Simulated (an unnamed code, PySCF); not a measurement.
TaBr₂, SMILES [Br][Ta][Br] (connectivity only; charge and spin as stated), neutral, multiplicity 4. Atoms are numbered in the order given.

```xyz
3

Ta     0.0000     0.0000    -0.0083
Br     0.0000    -2.4668    -0.0082
Br     0.0000     2.4668    -0.0082
```
Charge 0, spin multiplicity 4.

Coordinates come from a B3LYP-D3(BJ)/def2-SVP optimisation. The multiplicity is an assumed one; other spin states were not compared. The def2 effective core potentials stand for the cores of Ta; spin–orbit coupling is left out.

Two levels are set side by side: PBE-D3(BJ)/def2-SVP (unnamed code) and B3LYP-D3(BJ)/def2-SVP (unnamed code). Each level has its own optimised geometry; the coordinates shown are those of the second. Frequencies come from the Hessian of PySCF at each geometry. Differences are taken from unrounded values.

```json
[
 {"quantity": "mean bond length (Å)", "B3LYP-D3(BJ)": "2.467"},
 {"quantity": "bond Ta1–Br2 (Å)", "B3LYP-D3(BJ)": "2.467"},
 {"quantity": "bond Ta1–Br3 (Å)", "B3LYP-D3(BJ)": "2.467"},
 {"quantity": "highest harmonic wavenumber (cm⁻¹)", "B3LYP-D3(BJ)": "275"},
 {"quantity": "mean harmonic wavenumber (cm⁻¹)", "B3LYP-D3(BJ)": "133"},
 {"quantity": "zero-point energy (kcal/mol)", "B3LYP-D3(BJ)": "0.76"}
]
```

What does PBE-D3(BJ) give, and how far is it from B3LYP-D3(BJ)? (An estimate is asked for; the answer gives what the named calculation found.)


```json
[
 {"quantity": "mean bond length (Å)", "PBE-D3(BJ)": "2.456", "PBE-D3(BJ) minus B3LYP-D3(BJ)": "-0.011"},
 {"quantity": "bond Ta1–Br2 (Å)", "PBE-D3(BJ)": "2.456", "PBE-D3(BJ) minus B3LYP-D3(BJ)": "-0.011"},
 {"quantity": "bond Ta1–Br3 (Å)", "PBE-D3(BJ)": "2.456", "PBE-D3(BJ) minus B3LYP-D3(BJ)": "-0.011"},
 {"quantity": "highest harmonic wavenumber (cm⁻¹)", "PBE-D3(BJ)": "274", "PBE-D3(BJ) minus B3LYP-D3(BJ)": "0"},
 {"quantity": "mean harmonic wavenumber (cm⁻¹)", "PBE-D3(BJ)": "130", "PBE-D3(BJ) minus B3LYP-D3(BJ)": "-3"},
 {"quantity": "zero-point energy (kcal/mol)", "PBE-D3(BJ)": "0.74", "PBE-D3(BJ) minus B3LYP-D3(BJ)": "-0.02"}
]
```
